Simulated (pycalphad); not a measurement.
All values are pycalphad results on the COST 507 light-alloy database (1999) (1 atm), not direct measurements. The data set is of 1999 and partly superseded. Phase fractions are per mole of atoms.

**Question.** Give the equilibrium state of Al-20.86Zn-2.897Sn (wt.%) at 580 K.

**Answer.** fcc, fraction 0.988, with 20.9 Zn, 0.05 Sn wt.%; liquid, fraction 0.012, with 19.7 Zn, 78.8 Sn wt.%.

**Question.** Give the equilibrium state of Al-20.86Zn-2.897Sn (wt.%) at 460 K.

**Answer.** fcc, fraction 0.939, with 11.5 Zn, 0.01 Sn wt.%; hcp (Zn), fraction 0.053, with 99.71 Zn, 0.07 Sn wt.%; bct (Sn), fraction 0.008, with 0.32 Zn, 99.55 Sn wt.%.
